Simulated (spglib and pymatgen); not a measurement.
**InTe: a form to analyse**

An unreduced description of a crystal follows.

```
InTe
1.0
    8.61765     0.00000     0.00000
    4.30882     4.30882    -3.60054
   -4.30882    -4.30882    10.80162
In Te
4 4
Direct
  0.66888   0.29490   0.01168
  0.66888   0.79490   0.51168
  0.16888   0.79490   0.51168
  0.16888   0.29490   0.01168
  0.31052   0.08244   0.44086
  0.66888   0.50736   0.58250
  0.02724   0.00736   0.08250
  0.66888   0.58244   0.94086
```

Find the space group, the conventional cell and the occupied Wyckoff positions.

Tetragonal, point group 4/mmm, Pearson symbol tI16; the primitive cell holds 8 atoms. Sites, in one of the equivalent choices of origin:

Space group I4/mcm (No. 140); a = b = 8.618 Å, c = 7.201 Å, α = β = γ = 90.00°

```
atom  site  symmetry       x       y       z
----  ----  --------  ------  ------  ------
In      4a       422  0.0000  0.0000  0.2500
In      4b      -42m  0.0000  0.5000  0.2500
Te      8h      m.2m  0.3208  0.1792  0.0000
```

Structure: Materials Project mp-20320, relaxed with DFT. (spglib and pymatgen; tolerance 0.01 Å.)
